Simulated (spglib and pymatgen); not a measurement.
## SmB2Ir3 in P6/mmm

Space group P6/mmm (No. 191); a = b = 5.475 Å, c = 3.150 Å, α = β = 90.00°, γ = 120.00°

| atom | site | symmetry | x | y | z |
|---|---|---|---|---|---|
| Sm | 1b | 6/mmm | 0.0000 | 0.0000 | 0.5000 |
| B | 2d | -6m2 | 0.3333 | 0.6667 | 0.5000 |
| Ir | 3f | mmm | 0.0000 | 0.5000 | 0.0000 |

### Question
Decompose the zone-centre vibrations into irreducible representations and say which are IR or Raman active.

### Answer
Point group 6/mmm, 6 atoms in the primitive cell, 18 modes. Γ = B1g + E2g + 3A2u + B1u + B2u + 4E1u + E2u. Acoustic: A2u + E1u. IR active: 2A2u + 3E1u. Raman active: E2g. Silent: B1g + B1u + B2u + E2u. (Labels as in phonopy's character tables, standard setting.)

The structure is the DFT-relaxed one (GGA, GGA+U or r2SCAN) of Materials Project entry mp-1080381. (spglib and pymatgen; tolerance 0.01 Å.)
